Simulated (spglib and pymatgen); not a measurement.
**Na3Cd in I4/mmm**

Space group I4/mmm (No. 139); a = 5.1690 Å, b = 5.1690 Å, c = 8.7434 Å, α = 90.00°, β = 90.00°, γ = 90.00°

| atom | site | symmetry | x | y | z |
|---|---|---|---|---|---|
| Na | 4d | -4m2 | 0.0000 | 0.5000 | 0.2500 |
| Na | 2b | 4/mmm | 0.0000 | 0.0000 | 0.5000 |
| Cd | 2a | 4/mmm | 0.0000 | 0.0000 | 0.0000 |

The cell is strained by +2 % along [111]; perpendicular directions and fractional coordinates are kept.

Give the symmetry of the changed crystal and its independent sites.

Monoclinic, point group 2/m (order 4, from 16), Pearson symbol mS8. Sites in one of the equivalent settings:

Space group C2/m (No. 12); a = 7.371 Å, b = 7.310 Å, c = 5.702 Å, α = 90.00°, β = 129.14°, γ = 90.00°

```
atom  site  symmetry       x       y       z
----  ----  --------  ------  ------  ------
Na      4h         2  0.5000  0.2500  0.5000
Na      2b       2/m  0.0000  0.5000  0.0000
Cd      2a       2/m  0.0000  0.0000  0.0000
```

Coordinates from mp-1186031 of the Materials Project (computed, not measured). Analysis: spglib and pymatgen, 0.01 Å.
